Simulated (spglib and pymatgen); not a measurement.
## Ba$_{4}$Hf$_{3}$S$_{10}$: a form to analyse

```
CELL_PARAMETERS angstrom
     -2.50102     2.50102    17.88875
      2.50102    -2.50102    17.88875
      2.50102     2.50102   -17.88875
ATOMIC_POSITIONS crystal
  Ba 0.43150 0.43150 0.00000
  Ba 0.56850 0.56850 0.00000
  Ba 0.29970 0.29970 0.00000
  Ba 0.70030 0.70030 0.00000
  Hf 0.00000 0.00000 0.00000
  Hf 0.85750 0.85750 0.00000
  Hf 0.14250 0.14250 0.00000
  S  0.92950 0.92950 0.00000
  S  0.07050 0.07050 0.00000
  S  0.78780 0.78780 0.00000
  S  0.21220 0.21220 0.00000
  S  0.50000 0.00000 0.50000
  S  0.00000 0.50000 0.50000
  S  0.36070 0.86070 0.50000
  S  0.63930 0.13930 0.50000
  S  0.86070 0.36070 0.50000
  S  0.13930 0.63930 0.50000
```

Question: Convert this structure to an XYZ file.

Answer: 
```xyz
17
Lattice="-2.5010 2.5010 17.8888 2.5010 -2.5010 17.8888 2.5010 2.5010 -17.8888" Properties=species:S:1:pos:R:3 pbc="T T T"
Ba     0.0000     0.0000    15.4380
Ba     0.0000     0.0000    20.3395
Ba     0.0000     0.0000    10.7225
Ba     0.0000     0.0000    25.0550
Hf     0.0000     0.0000     0.0000
Hf     0.0000     0.0000    30.6792
Hf     0.0000     0.0000     5.0983
S      0.0000     0.0000    33.2552
S      0.0000     0.0000     2.5223
S      0.0000     0.0000    28.1855
S      0.0000     0.0000     7.5920
S      0.0000     2.5010     0.0000
S      2.5010     0.0000     0.0000
S      2.5010     0.0000    12.9049
S      0.0000     2.5010     4.9838
S      0.0000     2.5010    12.9049
S      2.5010     0.0000     4.9838
```

Coordinates from mp-1189858 of the Materials Project (computed, not measured). Worked out with spglib and pymatgen to 0.01 Å.
